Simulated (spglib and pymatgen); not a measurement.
Space group P4₂/mnm (No. 136); a = b = 7.577 Å, c = 7.091 Å, α = β = γ = 90.00°

```tsv
atom	site	symmetry	x	y	z
Zr	4f	m.2m	0.1475	0.1475	0.0000
Zr	4g	m.2m	0.1960	0.1960	0.5000
In	4d	-4..	0.0000	0.5000	0.2500
Au	8j	..m	0.3707	0.3707	0.2050
```

Q: List the spots of the zero-order Laue zone for the beam along [111].

A: one of each Friedel pair, out to 0.65 1/Å (kinematic intensities, thin crystal, no double diffraction; above 0.5 % of the strongest):

| hkl | g (1/Å) | d (Å) | I (%) |
|---|---|---|---|
| 1 -1 0 | 0.187 | 5.358 | 12 |
| 1 0 -1 | 0.193 | 5.177 | 0.8 |
| 0 1 -1 | 0.193 | 5.177 | 0.8 |
| 1 1 -2 | 0.338 | 2.957 | 4.9 |
| 2 -2 0 | 0.373 | 2.679 | 51 |
| 2 0 -2 | 0.386 | 2.589 | 62 |
| 0 2 -2 | 0.386 | 2.589 | 62 |
| 3 -2 -1 | 0.496 | 2.015 | 1.8 |
| 2 -3 1 | 0.496 | 2.015 | 1.8 |
| 3 -1 -2 | 0.504 | 1.985 | 23 |
| 1 -3 2 | 0.504 | 1.985 | 23 |
| 3 -3 0 | 0.560 | 1.786 | 35 |
| 3 0 -3 | 0.579 | 1.726 | 23 |
| 0 3 -3 | 0.579 | 1.726 | 23 |
| 4 -2 -2 | 0.654 | 1.529 | 8.1 |
| 2 -4 2 | 0.654 | 1.529 | 8.1 |

Coordinates from mp-1207424 of the Materials Project (computed, not measured). By spglib and pymatgen, symprec 0.01 Å.
